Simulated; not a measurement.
Input for the program: R-CCSD(T)/cc-pVDZ on C8H8 (SMILES C=c1ccc(=C)cc1), 2S+1 = 1, a spin state set in the input, which need not be the lowest, at the other state's geometry.

Input for the program:
```yaml
crystal:
  periodic: [false, false, false]
  atoms:
    - {symbol: C, position_ang: [-2.81590494, -0.10969942, 0.46292755]}
    - {symbol: C, position_ang: [-1.40333086, -0.05466966, 0.23070399]}
    - {symbol: C, position_ang: [-0.52864657, -0.98830998, 0.81868269]}
    - {symbol: C, position_ang: [0.83587931, -0.93515204, 0.59435813]}
    - {symbol: C, position_ang: [1.40333086, 0.05466966, -0.23070399]}
    - {symbol: C, position_ang: [2.81590494, 0.10969942, -0.46292755]}
    - {symbol: C, position_ang: [0.52864657, 0.98830998, -0.81868269]}
    - {symbol: C, position_ang: [-0.83587931, 0.93515204, -0.59435813]}
    - {symbol: H, position_ang: [-3.24366434, -0.87237795, 1.09737693]}
    - {symbol: H, position_ang: [-3.48051083, 0.61042376, 0.00806021]}
    - {symbol: H, position_ang: [-0.93715907, -1.76110767, 1.45818690]}
    - {symbol: H, position_ang: [1.48468900, -1.66675956, 1.06004129]}
    - {symbol: H, position_ang: [3.24366434, 0.87237795, -1.09737693]}
    - {symbol: H, position_ang: [3.48051083, -0.61042376, -0.00806021]}
    - {symbol: H, position_ang: [0.93715907, 1.76110767, -1.45818690]}
    - {symbol: H, position_ang: [-1.48468900, 1.66675956, -1.06004129]}
basis:
  gaussian:
    orbitals: cc-pVDZ
magnetization: {spin_polarized: false}
correlation: {method: ccsd_t, electrons: outside_noble_gas}
scf: {omitted_lower_state_checks: [cluster_reference]}
```

Output:

```
WARN dft: RAYON_NUM_THREADS=6 ignored (pool sized by the plan → 6); use --threads N
Functional definition: HF
these checks for a lower state are left out or cut short: cluster_reference
integrals: 0.41 GiB planned
1400 factors; integrals over basis functions are off by at most 8.5e-4 eV
mean field: 0.64 GiB planned
mean field evaluation 1: about -8364.3555 eV, gradient 3.3e1 eV
mean field evaluation 2: about -8364.7455 eV, gradient 3.3e1 eV
mean field evaluation 4: about -8368.6666 eV, gradient 4.6e0 eV
mean field evaluation 8: about -8368.7382 eV, gradient 9.4e-2 eV
mean field -8368.73834238 eV, -307.5454615478 hartree, gradient 1.4e-6 eV, S^2 0.000000; 0 other end points of the search recorded, 0 dependent functions left out; unrestricted orbitals would lower it
8 core orbitals not correlated
reference -8368.73834238 eV, -307.5454615478 hartree; 20, 20 occupied and 124, 124 virtual orbitals, 1400 factors
second order -28.85702287 eV of doubles, -0.00000000 eV of singles
coupled cluster: 1.05 GiB planned
cycle   1  -29.21516192 eV  change   -3.6e-1 eV  update   1.5e-1
cycle   2  -30.05035499 eV  change   -8.4e-1 eV  update   6.0e-2
cycle   3  -30.36168043 eV  change   -3.1e-1 eV  update   3.1e-2
cycle   4  -30.38461225 eV  change   -2.3e-2 eV  update   1.2e-2
cycle   5  -30.38948474 eV  change   -4.9e-3 eV  update   6.4e-3
cycle   6  -30.39170636 eV  change   -2.2e-3 eV  update   2.5e-3
cycle   7  -30.39045289 eV  change    1.3e-3 eV  update   1.3e-3
cycle   8  -30.39049015 eV  change   -3.7e-5 eV  update   5.3e-4
cycle   9  -30.39038619 eV  change    1.0e-4 eV  update   1.8e-4
cycle  10  -30.39025966 eV  change    1.3e-4 eV  update   5.7e-5
cycle  11  -30.39026934 eV  change   -9.7e-6 eV  update   1.9e-5
coupled cluster: 1.05 GiB planned
perturbative correction -1.48495549 eV, -0.0545711079 hartree
Total energy: -8400.61356721 eV, -308.7168544546 hartree
Checks for a lower state left out: cluster_reference
```

Self-consistency was reached.

Cost: roughly 40 core-seconds.
